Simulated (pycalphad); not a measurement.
Effect of Ti content in Fe-Ti

CALPHAD calculation (pycalphad, COST 507 light-alloy database (1999)), 1 atm. The database dates from 1999; later assessments differ in places, in temperatures and in the compounds included. Amounts are mole fractions of atoms.

### Question
One of these alloys has its liquidus at 1589 K, its solidus at 1564 K, and holds LAVES_C14 0.53, bcc 0.47 at 1030 K. Which?
A. Fe-16.7Ti (at.%)
B. Fe-50.1Ti (at.%)
C. Fe-33.4Ti (at.%)
D. Fe-66.8Ti (at.%)

### Answer
A, Fe-16.7Ti (at.%). The others: Fe-33.4Ti (at.%), liquidus 1706, solidus 1705; Fe-50.1Ti (at.%), liquidus 1600, solidus 1349; Fe-66.8Ti (at.%), liquidus 1439, solidus 1349

Database names, with the compositions (at.%) that they take in these runs: LAVES_C14: Fe 67-73 Ti 27-33.
